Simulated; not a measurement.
The compound is NbI2 (1T sheet).

The cell holds 3 atoms: 1 Nb and 2 I. Cell: a = 3.685 Å, b = 3.685 Å, c = 30.818 Å, α = 90.0°, β = 90.0°, γ = 120.0°. Vacuum lies along c.

```
Nb I
1.0
     0.00000    2.60536    2.60536
     2.60536   -2.60536    0.00000
    17.79296   17.79296  -17.79296
Nb I
1 2
Direct
  0.00000 0.00000 0.31652
  0.33333 0.66667 0.37894
  0.66667 0.33333 0.25410
```

The structure was relaxed with PBE. The structure was generated from a model, not taken from a measurement. The runs that relaxed it are not among those shown. The program's search for lower electronic states was switched off, so nothing shows that the state found is the lowest. Spin-orbit coupling is left out unless a run names it. PAW set soft_2, made with PBE.

A constrained-RPA run (non-magnetic PBE; Nb t2g + anion p, bands v8 to c1, 6×6×1 mesh, medium accuracy) builds 9 functions on bands 8.0 eV wide, with 15.0 electrons in the window. The bare on-site interaction is 10.2 eV and the bare J 0.38 eV.

**Question.** Estimate U, U′ and J.

On the Nb t2g shell, U = 2.84 eV (28 % of the bare value), U′ = 2.29 eV, J = 0.25 eV.

The parent state is non-magnetic and the interaction static (zero frequency); U depends on the window and the orbitals, so it belongs to this model alone. A window that holds the anion p bands defines a model with explicit ligands; its U belongs to that model and is not the U of DFT+U.

Run time: 4.4 min on 8 threads of Intel Xeon Platinum 8375C at 2.90GHz (Ice Lake), shared host (SCF and constrained RPA, PBE, NbI2, 3 atoms, k-mesh 6×6×1, cutoff 420 eV, screening k-mesh 6×6×1).

[Paths, hosts, dates, memory and timing lines, banners, echoed tables and standing remarks are left out of the program output.]

[Logs are printed without paths, hosts, clocks, repeated set-up lines and the standing remarks that a program may print on its own settings, such as how far it seeks lower states.]

[Runs of the session that timed out or met a known fault of the program may be left out.]

[Hosts, paths, dates, database ids (printed as entryN), source tags and the programs' standing remarks are cut or masked in the printed files.]
